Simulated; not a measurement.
This concerns the energy of configuration A over configuration B. The value is E(A) − E(B).

Cell A: a sheet of composition Al18RuH7N18 laid out as a (111) plane of AlN (zinc blende, F-43m), 44 atoms, hexagonal cell of 9.34 Å (75.5 Å²), symmetry P1 within 0.02 Å, 6.3 Å thick under 15 Å of vacuum, in-plane vectors held at the crystal's; planes from bottom to top: H7 | Al9N9 | Al2N9 | Al7 | Ru, its two faces unlike (dipole correction applied); added, foreign or displaced atoms, above the top plane and below the bottom plane and within the planes: two times NH bound through N to 3 Al at 1.91–1.92 Å; NH bound through N to 3 Al at 1.91 Å; N bound to 4 Al at 1.83–2.13 Å; NH bound through N to 3 Al at 1.91–1.93 Å; two times NH bound through N to 3 Al at 1.92–1.94 Å; NH bound through N to 3 Al at 1.90–1.92 Å and others; a model cell; partly filled levels (a metallic host or states in the gap) with PBE; spin state with PBE: net moment 1.0 μB a cell, k-point mesh 3×3×1.
```
CELL_PARAMETERS angstrom
      9.33913     0.00000     0.00000
     -4.66957     8.08793     0.00000
      0.00000     0.00000    21.66912
ATOMIC_POSITIONS crystal
  N  0.99992 0.99884 0.41502
  Al 0.11623 0.22346 0.44392
  N  0.11793 0.22235 0.52939
  Al 0.98683 0.00461 0.56404
  N  0.00104 0.33340 0.41665
  Al 0.11392 0.55768 0.44563
  N  0.11439 0.55883 0.53151
  Al 0.01551 0.33555 0.56522
  N  0.99842 0.66739 0.41797
  Al 0.10434 0.88642 0.45052
  N  0.10044 0.88672 0.54046
  Al 0.99710 0.66073 0.56628
  N  0.32842 0.99608 0.43919
  Al 0.44142 0.22376 0.44631
  N  0.44021 0.22815 0.53820
  Al 0.33295 0.00012 0.53732
  N  0.32961 0.32377 0.40509
  Al 0.44364 0.55389 0.42576
  N  0.44356 0.55410 0.50799
  Al 0.34645 0.36263 0.56425
  N  0.32968 0.67223 0.40747
  Al 0.44521 0.88590 0.44819
  N  0.45399 0.88912 0.53687
  Al 0.34653 0.65546 0.56277
  N  0.66583 0.00023 0.41590
  Al 0.77944 0.22078 0.44825
  N  0.78606 0.21973 0.53738
  Al 0.67935 0.99058 0.56651
  N  0.66695 0.33281 0.43655
  Al 0.77423 0.55808 0.44599
  N  0.77977 0.56623 0.53445
  Al 0.66867 0.33630 0.53689
  N  0.67295 0.66777 0.40351
  Al 0.77397 0.88287 0.44088
  N  0.77502 0.87880 0.52575
  Al 0.63689 0.65324 0.56260
  H  0.01101 0.99625 0.36782
  H  0.99597 0.33327 0.36916
  H  0.00132 0.67557 0.37057
  H  0.31912 0.29167 0.35922
  H  0.31676 0.69483 0.36189
  H  0.65889 0.00670 0.36867
  H  0.70011 0.67399 0.35722
  Ru 0.43437 0.56133 0.64749
```

Cell B: a sheet of composition Al18RuH7N18 laid out as a (111) plane of AlN (zinc blende, F-43m), 44 atoms, hexagonal cell of 9.34 Å (75.5 Å²), symmetry P1 within 0.02 Å, 6.3 Å thick under 15 Å of vacuum, in-plane vectors held at the crystal's; planes from bottom to top: H7 | Al9N9 × 2 | Ru, its two faces unlike (dipole correction applied); added, foreign or displaced atoms, above the top plane and below the bottom plane and within the planes: NH bound through N to 3 Al at 1.90–1.92 Å; two times NH bound through N to 3 Al at 1.91–1.94 Å; NH bound through N to 3 Al at 1.92–1.94 Å; N bound to 4 Al at 1.83–2.04 Å; two times NH bound through N to 3 Al at 1.90–1.95 Å; N bound to 3 Al at 1.83 Å and others; a model cell; spin state with PBE: net moment 1.0 μB a cell, k-point mesh 3×3×1.
```
CELL_PARAMETERS angstrom
      9.33913     0.00000     0.00000
     -4.66957     8.08793     0.00000
      0.00000     0.00000    21.60354
ATOMIC_POSITIONS crystal
  N  0.99689 0.99474 0.41838
  Al 0.10820 0.21743 0.44912
  N  0.11410 0.22365 0.53628
  Al 0.97934 0.99627 0.56724
  N  0.99528 0.32860 0.42081
  Al 0.10013 0.55113 0.45116
  N  0.10358 0.55384 0.53876
  Al 0.98681 0.32317 0.56592
  N  0.00343 0.66560 0.41080
  Al 0.09648 0.87534 0.45253
  N  0.09651 0.88510 0.54251
  Al 0.96185 0.65175 0.56827
  N  0.32435 0.98934 0.44332
  Al 0.45022 0.22093 0.44384
  N  0.44599 0.23094 0.53574
  Al 0.32897 0.00119 0.53776
  N  0.32602 0.32481 0.41540
  Al 0.44287 0.55071 0.44015
  N  0.44727 0.56023 0.52577
  Al 0.34531 0.34912 0.56311
  N  0.32436 0.66133 0.41938
  Al 0.44166 0.88154 0.45222
  N  0.44744 0.88339 0.54395
  Al 0.32961 0.65274 0.56399
  N  0.65800 0.99287 0.41738
  Al 0.76335 0.22299 0.44344
  N  0.76960 0.22298 0.53145
  Al 0.68127 0.00610 0.56335
  N  0.65449 0.31813 0.40720
  Al 0.76731 0.53886 0.42640
  N  0.78156 0.56317 0.50958
  Al 0.67574 0.36193 0.56141
  N  0.65850 0.66387 0.40317
  Al 0.76967 0.87862 0.44128
  N  0.76965 0.88257 0.52696
  Al 0.67501 0.65535 0.55909
  H  0.01212 0.99681 0.37117
  H  0.99985 0.33588 0.37321
  H  0.04515 0.68815 0.36579
  H  0.32477 0.31607 0.36790
  H  0.31685 0.67505 0.37240
  H  0.64185 0.99636 0.37039
  H  0.64730 0.67271 0.35615
  Ru 0.74684 0.54978 0.64857
```

Plane-wave PAW calculations with the program, its PAW set soft_1, cutoff 420 eV. The structures are at rest with PBE, within the held lattices. Neutral cells; Fermi-Dirac smearing of at most 0.05 eV in the solids, energies taken to zero width. Larger cells are relaxed from a start prepared with the learned potential CHGNet, on a coarser mesh till forces fall under 0.03 eV/Å, which some starts already meet. A dispersion term (D3(BJ), or D4 for r2SCAN) was computed beside these levels and is taken off wherever the name lacks it. Space groups of crystals are read within 0.01 Å. Nuclei at rest; no vibrational terms. Cells are local rest points, mostly with their start's symmetry. The d electrons get no Hubbard U. Spin states are those reached from the starting moments, not proven ground states. No correction for cell size.

**Question.** Predict the value from PBE.

**Answer.** -0.40 eV for A less B, so A lies lower.
